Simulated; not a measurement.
The size of the site moment on Co in a series of structures.

Cell A: a sheet of composition Al18CoH7N18 laid out as a (111) plane of AlN (zinc blende, F-43m), 44 atoms, hexagonal cell of 9.34 Å (75.6 Å²), symmetry P1 within 0.02 Å, 6.2 Å thick under 15 Å of vacuum, in-plane vectors held at the crystal's; planes from bottom to top: H7 | Al9N9 × 2 | Co, its two faces unlike (dipole correction applied); added, foreign or displaced atoms, above the top plane and below the bottom plane and within the planes: NH bound through N to 3 Al at 1.90–1.93 Å; NH bound through N to 3 Al at 1.91–1.95 Å; NH bound through N to 3 Al at 1.91–1.93 Å; N bound to 4 Al at 1.84–2.05 Å; NH bound through N to 3 Al at 1.90–1.95 Å; NH bound through N to 3 Al at 1.91–1.94 Å and others; a model cell; partly filled levels (a metallic host or states in the gap) with PBE; spin state with PBE: net moment 0.7 μB a cell, k-point mesh 3×3×1.
```
CELL_PARAMETERS angstrom
      9.34049     0.00000     0.00000
     -4.67025     8.08911     0.00000
      0.00000     0.00000    21.31210
ATOMIC_POSITIONS crystal
  N  0.00202 0.99792 0.42410
  Al 0.11341 0.22015 0.45674
  N  0.11691 0.22579 0.54484
  Al 0.98131 0.00067 0.57605
  N  0.99779 0.32750 0.42622
  Al 0.11010 0.55518 0.44940
  N  0.11402 0.56183 0.53686
  Al 0.00365 0.34053 0.57401
  N  0.00213 0.66758 0.41738
  Al 0.10112 0.87885 0.45888
  N  0.09752 0.88361 0.55147
  Al 0.98282 0.65103 0.57120
  N  0.32731 0.98894 0.45011
  Al 0.45202 0.22106 0.45185
  N  0.44650 0.22896 0.54348
  Al 0.33261 0.99966 0.54620
  N  0.32769 0.32159 0.41876
  Al 0.44300 0.55030 0.43911
  N  0.44348 0.55860 0.52447
  Al 0.35336 0.35786 0.57435
  N  0.33168 0.66741 0.41701
  Al 0.44514 0.88058 0.45866
  N  0.45207 0.88287 0.55133
  Al 0.33393 0.64929 0.57131
  N  0.66291 0.99749 0.42444
  Al 0.76897 0.22466 0.45490
  N  0.77679 0.22588 0.54512
  Al 0.68580 0.00164 0.57456
  N  0.66094 0.32162 0.41908
  Al 0.77080 0.54053 0.43885
  N  0.78421 0.56322 0.52529
  Al 0.67154 0.35784 0.57202
  N  0.66623 0.66440 0.40907
  Al 0.77405 0.88185 0.44579
  N  0.77346 0.88085 0.53244
  Al 0.66077 0.65474 0.56167
  H  0.02191 0.00401 0.37645
  H  0.98980 0.31843 0.37804
  H  0.02475 0.68916 0.37010
  H  0.31861 0.29938 0.37127
  H  0.33092 0.69246 0.37006
  H  0.64855 0.00948 0.37721
  H  0.67009 0.66870 0.36085
  Co 0.58284 0.49699 0.65343
```

Cell B: a sheet of composition Al18CoH7N18 laid out as a (111) plane of AlN (zinc blende, F-43m), 44 atoms, hexagonal cell of 9.34 Å (75.6 Å²), symmetry P1 within 0.02 Å, 6.2 Å thick under 15 Å of vacuum, in-plane vectors held at the crystal's; planes from bottom to top: H7 | Al9N9 × 2 | Co, its two faces unlike (dipole correction applied); added, foreign or displaced atoms, above the top plane and below the bottom plane and within the planes: two times NH bound through N to 3 Al at 1.90–1.92 Å; two times NH bound through N to 3 Al at 1.91 Å; N bound to 4 Al at 1.83–2.10 Å; NH bound through N to 3 Al at 1.91–1.93 Å; two times NH bound through N to 3 Al at 1.91–1.94 Å; N bound to 4 Al at 1.83–2.16 Å and others; a model cell; partly filled levels (a metallic host or states in the gap) with PBE; spin state with PBE: net moment 0.1 μB a cell, k-point mesh 3×3×1.
```
CELL_PARAMETERS angstrom
      9.34049     0.00000     0.00000
     -4.67025     8.08911     0.00000
      0.00000     0.00000    21.47100
ATOMIC_POSITIONS crystal
  N  0.00132 0.99968 0.41880
  Al 0.11389 0.22283 0.44958
  N  0.11544 0.22269 0.53614
  Al 0.98369 0.00191 0.56945
  N  0.00094 0.33324 0.42005
  Al 0.11345 0.55836 0.44807
  N  0.11731 0.56153 0.53444
  Al 0.01210 0.33946 0.57290
  N  0.99798 0.66809 0.42078
  Al 0.10323 0.88542 0.45542
  N  0.09965 0.88567 0.54640
  Al 0.99764 0.65802 0.57251
  N  0.32812 0.99519 0.44488
  Al 0.44059 0.22267 0.45077
  N  0.44045 0.22838 0.54426
  Al 0.33241 0.99910 0.54281
  N  0.32823 0.32355 0.41103
  Al 0.44332 0.55339 0.43119
  N  0.44406 0.55336 0.51471
  Al 0.34255 0.35914 0.56858
  N  0.33125 0.67222 0.41162
  Al 0.44574 0.88583 0.45270
  N  0.45483 0.88826 0.54287
  Al 0.34436 0.65483 0.56629
  N  0.66473 0.00019 0.41856
  Al 0.77905 0.22054 0.45136
  N  0.78537 0.21905 0.54071
  Al 0.68311 0.99296 0.57143
  N  0.66567 0.33243 0.44065
  Al 0.77457 0.55797 0.44920
  N  0.78062 0.56629 0.53867
  Al 0.66956 0.33611 0.54108
  N  0.67111 0.66628 0.40713
  Al 0.77452 0.88372 0.44263
  N  0.77456 0.87877 0.52811
  Al 0.64369 0.65792 0.56578
  H  0.01749 0.00058 0.37131
  H  0.99837 0.33066 0.37209
  H  0.00153 0.67877 0.37300
  H  0.31599 0.29370 0.36452
  H  0.32327 0.69491 0.36517
  H  0.65514 0.00584 0.37099
  H  0.69327 0.66882 0.36007
  Co 0.44028 0.56389 0.64700
```

Plane-wave PAW calculations with the program, its default PAW set, cutoff 420 eV. The structures are at rest with PBE, within the held lattices. Neutral cells; Fermi-Dirac smearing of at most 0.05 eV in the solids, energies taken to zero width. Larger cells are relaxed from a start prepared with the learned potential CHGNet, on a coarser mesh till forces fall under 0.03 eV/Å, which some starts already meet. No structure search was made; lower ones may exist. No Hubbard U is applied. Spin states are those reached from the starting moments, not proven ground states. No correction for cell size. A dispersion term ran beside these levels; it doesn't touch the electrons. Spin density integrated in a sphere around each atom; mean over the atoms, with the range where they differ.

Values (μB):

```csv
cell,PBE
A,1.19
B,0.40
```

With PBE the value of A exceeds that of B by 0.79 μB.
